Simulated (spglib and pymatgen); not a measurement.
# MnInBr₃: one structure

This cell was written in a non-standard basis with a shifted origin.

```
CELL_PARAMETERS angstrom
      0.00000     0.00000   -15.36262
      0.00000     3.97685     0.00000
      9.54234     3.97685   -15.36262
ATOMIC_POSITIONS crystal
  Br 0.85117 0.94733 0.08143
  Br 0.28527 0.69178 0.33698
  Br 0.43327 0.44733 0.58143
  Br 0.68880 0.49649 0.03227
  Br 0.44541 0.14912 0.37964
  Br 0.24261 0.64912 0.87964
  Br 0.87951 0.89357 0.63519
  Br 0.48807 0.19178 0.83698
  Br 0.29741 0.39357 0.13519
  Br 0.69396 0.99649 0.53227
  Br 0.04188 0.34441 0.68435
  Br 0.03672 0.84441 0.18435
  In 0.01139 0.64140 0.38736
  In 0.66119 0.14140 0.88736
  In 0.71929 0.19950 0.32926
  In 0.06949 0.69950 0.82926
  Mn 0.25859 0.50870 0.02006
  Mn 0.58209 0.83220 0.19656
  Mn 0.14859 0.00870 0.52006
  Mn 0.47209 0.33220 0.69656
```

### Question
What is the symmetry of this crystal? Give space group, standard cell and sites.

### Answer
Orthorhombic, point group mmm, Pearson symbol oP20; the primitive cell holds 20 atoms. Sites, in one of the equivalent choices of origin:

Space group Pnma (No. 62); a = 9.542 Å, b = 3.977 Å, c = 15.363 Å, α = β = γ = 90.00°

| atom | site | symmetry | x | y | z |
|---|---|---|---|---|---|
| Mn | 4c | .m. | 0.1617 | 0.2500 | 0.4450 |
| In | 4c | .m. | 0.0291 | 0.7500 | 0.1751 |
| Br | 4c | .m. | 0.0213 | 0.2500 | 0.6014 |
| Br | 4c | .m. | 0.1740 | 0.2500 | 0.0026 |
| Br | 4c | .m. | 0.2769 | 0.2500 | 0.2911 |

The structure is the DFT-relaxed one (GGA, GGA+U or r2SCAN) of Materials Project entry mp-28912. Worked out with spglib and pymatgen to 0.01 Å.
